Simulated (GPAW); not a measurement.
# Screening of a field by Ga2O2 monolayer, part 2 of 2

Aim: the dipole that a field along the normal induces in Ga2O2 monolayer.

GPAW 26.7.0; GPAW, PAW setups; layer in a repeated cell with vacuum, relaxation of atoms and in-plane cell (the session's first sound run).

So far. Step 5 (In a field): The dipole is now -0.0228 e Å, against -4.2e-4 in the run without a field. Step 8 (Field on): The dipole is now 0.0228 e Å, against -4.2e-4 in the run without a field.

## Step 9: In a field (continued)

Electrostatic potential energy of an electron (without an applied field's), less the Fermi level, planar mean against z:

z (Å), electrostatic potential energy of an electron (without an applied field's), less the Fermi level, planar mean (eV) and a bar from the least value:
```
      0.0        6.3 #############################
      0.5        6.8 ##############################
      1.0        6.8 ##############################
      1.5        6.8 ##############################
      2.0        6.8 ##############################
      2.5        6.8 ##############################
      3.0        6.8 ##############################
      3.5        6.8 ##############################
      4.0        6.8 ##############################
      4.5        6.8 ##############################
      5.0        6.8 ##############################
      5.5        6.6 ##############################
      6.0        6.0 #############################
      6.5        2.0 #######################
      7.0      -12.1 ###
      7.5      -13.2 #
      8.0      -11.9 ###
      8.5       -1.8 ##################
      9.0        1.8 #######################
      9.5       -1.3 ##################
     10.0      -11.2 ####
     10.5      -14.1 
     11.0      -13.5 #
     11.5        0.1 ####################
     12.0        4.9 ###########################
     12.5        5.6 ############################
     13.0        5.8 #############################
     13.5        5.8 #############################
     14.0        5.8 #############################
     14.5        5.8 #############################
     15.0        5.8 #############################
     15.5        5.8 #############################
     16.0        5.8 #############################
     16.5        5.8 #############################
     17.0        5.8 #############################
     17.5        5.8 #############################
```

The dipole is now 0.0456 e Å, against -4.2e-4 in the run without a field.

## Step 10: In a field

Contents of run.py:

```python
import json
import numpy as np
from ase import Atoms
from gpaw import GPAW, PW
from gpaw.external import ConstantElectricField

slab = Atoms(
    ['O', 'Ga', 'Ga', 'O'],
    positions=[
        [-0.00000, 1.78931, 7.00000],
        [0.00000, -0.00000, 7.76774],
        [0.00000, -0.00000, 10.28125],
        [-0.00000, 1.78931, 11.04898]],
    cell=[[3.09919, 0.0, 0.0], [-1.54959, 2.68398, 0.0], [0.0, 0.0, 18.049]],
    pbc=[True, True, False])

slab.calc = GPAW(mode=PW(500), xc='PBE', kpts={'size': (12, 12, 1), 'gamma': True},
                 occupations={'name': 'fermi-dirac', 'width': 0.05}, nbands='200%',
                 convergence={'density': 1e-05}, maxiter=200,
                 poissonsolver={'dipolelayer': 'xy'},
                 external=ConstantElectricField(0.3, [0, 0, 1]),
                 symmetry={'tolerance': 1e-3}, txt='slab.txt')
result = {}
energy = slab.get_potential_energy()
fermi = slab.calc.get_fermi_level()
v = slab.calc.get_electrostatic_potential().mean((0, 1)) - fermi
n = slab.calc.get_pseudo_density().mean((0, 1))
L = slab.cell[2, 2]
z = np.arange(len(v)) * L / len(v)
low, high = slab.positions[:, 2].min(), slab.positions[:, 2].max()
below, above = np.interp([low - 4.8, high + 4.8], z, v)
slopes = [np.interp(x, z, np.gradient(v, z)) for x in (low - 4.8, high + 4.8)]
eps = np.array([[slab.calc.get_eigenvalues(k, s) for k in range(len(slab.calc.get_ibz_k_points()))]
                for s in range(slab.calc.get_number_of_spins())]) - fermi
top, bottom = eps[eps < 0].max(), eps[eps > 0].min()
dipole = slab.get_dipole_moment()[2]
print(f'energy {energy:.4f} eV, Fermi level {fermi:.4f} eV, dipole {dipole:.5f} e A')
print(f'potential 4.8 A off the faces, from the Fermi level: lower {below:.4f} eV, upper {above:.4f} eV')
print(f'slope of the potential there: lower {slopes[0]:.5f}, upper {slopes[1]:.5f} eV/A')
print(f'nearest levels on the mesh: {top:.4f} and {bottom:.4f} eV')
print('magnetic moment', round(slab.get_magnetic_moment(), 3))
result.update(energy=energy, fermi=fermi, dipole=dipole, below=below, above=above, slopes=slopes, edges=[top, bottom],
              z=z.tolist(), v=v.tolist(), n=n.tolist(), positions=slab.positions.tolist(),
              forces=slab.get_forces(apply_constraint=False).tolist(), moments=slab.get_magnetic_moments().tolist())
json.dump(result, open('result.json', 'w'))
```

Started as:

```console
$ OMP_NUM_THREADS=1 OPENBLAS_NUM_THREADS=1 python run.py
```

It took 63 s on 1 thread of Arm Neoverse V1, shared host; peak memory 0.32 GiB.

The dipole is now 0.0684 e Å, against -4.2e-4 in the run without a field.

## Step 11: The series

The members are put on one axis.

This step: induced dipole against applied field (GPAW 26.7.0).

Dipole along the normal against field:

```
field (V/Å)  dipole along the normal (e·Å)
     -0.200                        -0.0456
     -0.100                        -0.0228
     -0.050                        -0.0114
      0.000                        -4.2e-4
      0.050                         0.0114
      0.100                         0.0228
      0.200                         0.0456
      0.300                         0.0684
```

## Step 12: A changed run

One more run, with changed settings.

This step: GPAW, PAW setups; slab in vacuum (GPAW 26.7.0).

run.py, as its differences from that of step 10:

```diff
@@ -4,3 +4,2 @@
 from gpaw import GPAW, PW
-from gpaw.external import ConstantElectricField
 
@@ -16,7 +15,6 @@
 
-slab.calc = GPAW(mode=PW(500), xc='PBE', kpts={'size': (12, 12, 1), 'gamma': True},
+slab.calc = GPAW(mode=PW(500), xc='PBE', kpts={'size': (1, 1, 1), 'gamma': True},
                  occupations={'name': 'fermi-dirac', 'width': 0.05}, nbands='200%',
-                 convergence={'density': 1e-05}, maxiter=200,
+                 convergence={'density': 1e-05}, maxiter=100,
                  poissonsolver={'dipolelayer': 'xy'},
-                 external=ConstantElectricField(0.3, [0, 0, 1]),
                  symmetry={'tolerance': 1e-3}, txt='slab.txt')
```

Wall time 3.2 s (1 thread); peak memory 0.15 GiB.

The run finished. A setting was moved off its sound value on purpose, so it serves as a test and not as the result.

The fault put into the input: one k-point (kpts = [1, 1]).

Side by side:

```csv
quantity,this run,sound run,difference
upper work function (eV),6.9765,6.2942,0.682
lower work function (eV),6.9730,6.2906,0.682
upper ionisation energy (eV),7.8608,7.2497,0.611
```

One result that differs is the lower work function, 6.97 eV against 6.29 eV.

## Step 13: Summary of results

```
work function, both faces (Fermi level placed in the gap by the smearing)        : 6.29 eV
ionisation energy from the upper face (highest filled level on the mesh)         : 7.25 eV
electron affinity from the upper face (lowest empty Kohn-Sham level on the mesh) : 5.53 eV
dipole along the normal                                                          : -4.2e-4 e Å, near the numerical noise
induced dipole per field                                                         : 0.228 e Å per V/Å
out-of-plane polarisability per area, α/(ε0 A)                                   : 4.96 Å
```

**Reading.** The field induces 0.228 e Å per V/Å, a polarisable thickness α/(ε0 A) of 4.96 Å beside 4.05 Å between the outermost nuclei. A perfect conductor would give the distance between its two image planes; a dielectric of thickness t gives t(1 - 1/ε). The levels nearest the Fermi level on the mesh lie 1.72 eV apart, so the slab is gapped there: the smearing puts the Fermi level inside the gap, and from either face the ionisation energy is the work function plus 0.96 eV. Both are Kohn-Sham levels on the mesh, and semilocal gaps are too small, so the affinity tends to come out too large and the ionisation energy too small. The induced dipole is linear in the field over this range. The starting lattice was a guess from atomic radii; the relaxation moved it by 4 %. The small printed dipole stands for a step of 9.2 meV from the lower to the upper face, and the probes find 3.6 meV; values this small are near the numerical noise of both. The layer's cell and atoms come from the relaxation; spin-orbit coupling and temperature are left out.

[Logs are printed without paths, hosts, clocks, repeated set-up lines and the standing remarks that a program may print on its own settings, such as how far it seeks lower states.]

[Hosts, paths, dates, database ids (printed as entryN), source tags and the programs' standing remarks are cut or masked in the printed files.]
